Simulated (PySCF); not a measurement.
C3H12AlN, SMILES [CH3][Al]([CH3])([CH3])<-[NH3] (connectivity only; charge and spin as stated), neutral, multiplicity 1. Atoms are numbered in the order given.

```xyz
17

Al     0.0000     0.0000     0.2464
C     -1.6966     0.9795     0.5796
H     -1.6945     2.0061     0.1682
H     -1.8831     1.0872     1.6638
H     -2.5846     0.4644     0.1682
C      1.6966     0.9795     0.5796
H      1.6945     2.0061     0.1682
H      2.5846     0.4644     0.1682
H      1.8831     1.0872     1.6638
C      0.0000    -1.9590     0.5796
H      0.0000    -2.1744     1.6638
H      0.8901    -2.4705     0.1682
H     -0.8901    -2.4705     0.1682
N      0.0000     0.0000    -1.8512
H      0.8243    -0.4759    -2.2257
H      0.0000     0.9518    -2.2257
H     -0.8243    -0.4759    -2.2257
```

Geometry optimised at B3LYP-D3(BJ)/def2-SVP. The isomer is the one that the SMILES or the coordinates give; other isomers of the formula were not compared. The values are those of a single conformer.

The numbers are results of CAM-B3LYP/def2-TZVP (PySCF), not measurements.

Symmetry labels are those of the subgroup Cs that the program uses (full group C3v).

Computed valence orbital energies around the gap with their symmetry:
```json
[
 {"orbital": "HOMO−7", "symmetry": "A'", "energy (eV)": "-11.72"},
 {"orbital": "HOMO−6", "symmetry": "A'", "energy (eV)": "-11.70"},
 {"orbital": "HOMO−5", "symmetry": "A'", "energy (eV)": "-11.39"},
 {"orbital": "HOMO−4", "symmetry": "A\"", "energy (eV)": "-11.39"},
 {"orbital": "HOMO−3", "symmetry": "A\"", "energy (eV)": "-11.27"},
 {"orbital": "HOMO−2", "symmetry": "A'", "energy (eV)": "-10.09"},
 {"orbital": "HOMO−1", "symmetry": "A'", "energy (eV)": "-8.17"},
 {"orbital": "HOMO", "symmetry": "A\"", "energy (eV)": "-8.17"},
 {"orbital": "LUMO", "symmetry": "A'", "energy (eV)": "0.60"},
 {"orbital": "LUMO+1", "symmetry": "A'", "energy (eV)": "2.10"},
 {"orbital": "LUMO+2", "symmetry": "A\"", "energy (eV)": "2.34"},
 {"orbital": "LUMO+3", "symmetry": "A'", "energy (eV)": "2.34"}
]
```
